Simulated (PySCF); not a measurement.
Gas-phase reaction: 2 NH3 + 2 B → HBNH + H2BNH2

Computed with PySCF and rigid-rotor harmonic-oscillator thermochemistry at 1 bar. † marks an energy on the PBE0/def2-TZVP geometry and frequencies; other levels use their own. MP2 freezes the core. Open shells (unrestricted): B (multiplicity 2, electronic degeneracy 6); the rest are closed-shell singlets. Spin-orbit splitting is ignored; it lowers the true energy and changes the entropy of B. B3LYP is the form with VWN-RPA correlation. HBNH, H2BNH2: computed as isolated molecules; such fragments, hydroxides, amides, oligomers or adducts are transient or little studied in the gas. MP2 isn't extrapolated to the basis-set limit; its ΔH°(298 K) is -1161.3 kJ in def2-SVP and -1117.8 kJ in def2-TZVPP. The harmonic model lacks anharmonicity and excited electronic states, which grow with temperature; levels with a mode under 35 cm⁻¹ are left out.

```json
[
 {"level": "B3LYP/def2-TZVP†", "ΔE electronic, kJ": "-1116", "ΔH°(298 K), kJ": "-1115", "ΔS°(298 K), J/K": "-254", "ΔG°(1600 K), kJ": "-710"},
 {"level": "BLYP/def2-TZVP†", "ΔE electronic, kJ": "-1114", "ΔH°(298 K), kJ": "-1114", "ΔS°(298 K), J/K": "-254", "ΔG°(1600 K), kJ": "-709"},
 {"level": "MP2/def2-SVP†", "ΔE electronic, kJ": "-1162", "ΔH°(298 K), kJ": "-1161", "ΔS°(298 K), J/K": "-254", "ΔG°(1600 K), kJ": "-756"},
 {"level": "PBE/def2-SVP", "ΔE electronic, kJ": "-1193", "ΔH°(298 K), kJ": "-1192", "ΔS°(298 K), J/K": "-254", "ΔG°(1600 K), kJ": "-788"},
 {"level": "PBE0/def2-SVP†", "ΔE electronic, kJ": "-1172", "ΔH°(298 K), kJ": "-1171", "ΔS°(298 K), J/K": "-254", "ΔG°(1600 K), kJ": "-766"},
 {"level": "PBE0/def2-TZVP", "ΔE electronic, kJ": "-1124", "ΔH°(298 K), kJ": "-1123", "ΔS°(298 K), J/K": "-254", "ΔG°(1600 K), kJ": "-718"},
 {"level": "r2SCAN/def2-TZVP†", "ΔE electronic, kJ": "-1132", "ΔH°(298 K), kJ": "-1131", "ΔS°(298 K), J/K": "-254", "ΔG°(1600 K), kJ": "-726"},
 {"level": "LDA/def2-TZVP†", "ΔE electronic, kJ": "-1260", "ΔH°(298 K), kJ": "-1260", "ΔS°(298 K), J/K": "-254", "ΔG°(1600 K), kJ": "-854"},
 {"level": "ωB97M-V/def2-TZVP†", "ΔE electronic, kJ": "-1121", "ΔH°(298 K), kJ": "-1121", "ΔS°(298 K), J/K": "-254", "ΔG°(1600 K), kJ": "-716"}
]
```
ΔH° is lowest at LDA/def2-TZVP† and highest at BLYP/def2-TZVP†. No reference value is set beside these.
